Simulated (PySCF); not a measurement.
Gas-phase reaction: 2 SnHCl + HCl → SnH2 + SnHCl3

Energies from PySCF, thermal terms from the rigid-rotor harmonic-oscillator model, ideal gas at 1 bar. † marks an energy on the PBE0/def2-TZVP geometry and frequencies. All species are closed-shell singlets. B3LYP is the form with VWN-RPA correlation. Sn: scalar-relativistic def2 core potential, no spin-orbit coupling. SnHCl, SnH2, SnHCl3: computed as isolated molecules; such fragments, hydroxides, amides, oligomers or adducts are transient or little studied in the gas.

ωB97X-V/def2-TZVP† gives ΔH°(298 K) = -68 kJ.

Task: What do PBE0/def2-QZVP†, M06-2X/def2-TZVP†, B3LYP/def2-TZVP† give?

Result: PBE0/def2-QZVP†: -47 kJ; M06-2X/def2-TZVP†: -66 kJ; B3LYP/def2-TZVP†: -22 kJ. For scale, ΔH°(298 K) is -68 kJ at this level, -59 kJ at ωB97M-V/def2-TZVP†, and runs from -78 to 92 kJ over the 18 levels computed.
